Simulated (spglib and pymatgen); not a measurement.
Simulated powder pattern, Cu Kα, λ = 1.54184 Å (kinematic, ideal powder, no thermal factors, no anomalous dispersion; the 14 strongest lines at most, above 1 %, up to 2θ = 90°):

```json
[
 {"2θ (°)": "5.77", "I/Imax (%)": "100"},
 {"2θ (°)": "11.55", "I/Imax (%)": "23"},
 {"2θ (°)": "17.36", "I/Imax (%)": "9.6"},
 {"2θ (°)": "23.22", "I/Imax (%)": "5.0"},
 {"2θ (°)": "33.80", "I/Imax (%)": "12"},
 {"2θ (°)": "34.32", "I/Imax (%)": "10"},
 {"2θ (°)": "35.14", "I/Imax (%)": "9.6"},
 {"2θ (°)": "35.83", "I/Imax (%)": "9.0"},
 {"2θ (°)": "38.24", "I/Imax (%)": "36"},
 {"2θ (°)": "41.41", "I/Imax (%)": "5.6"},
 {"2θ (°)": "49.55", "I/Imax (%)": "7.9"},
 {"2θ (°)": "60.46", "I/Imax (%)": "5.7"},
 {"2θ (°)": "65.11", "I/Imax (%)": "7.1"},
 {"2θ (°)": "71.90", "I/Imax (%)": "6.5"}
]
```

Problem. Pick the candidate that matches the pattern.
(A) Li5Mg, Cm (No. 8), a = 11.5229 Å, b = 3.0428 Å, c = 7.2692 Å, α = γ = 90.00°, β = 105.98°
(B) Li5Mg, P-62m (No. 189), a = b = 5.2741 Å, c = 5.0532 Å, α = β = 90.00°, γ = 120.00°
(C) Li5Mg, Amm2 (No. 38), a = 5.0451 Å, b = 3.0573 Å, c = 15.8836 Å, α = β = γ = 90.00°
(D) Li5Mg, P-6m2 (No. 187), a = b = 3.0622 Å, c = 15.3228 Å, α = β = 90.00°, γ = 120.00°

Solution. D, Li5Mg, P-6m2 (No. 187), a = b = 3.0622 Å, c = 15.3228 Å, α = β = 90.00°, γ = 120.00°

Other candidates: Li5Mg, DFT-relaxed, Materials Project mp-865604; Li5Mg, DFT-relaxed, Materials Project mp-976944; Li5Mg, DFT-relaxed, Materials Project mp-977122.

The structure is the DFT-relaxed one (GGA, GGA+U or r2SCAN) of Materials Project entry mp-1094590. (spglib and pymatgen; tolerance 0.01 Å.)
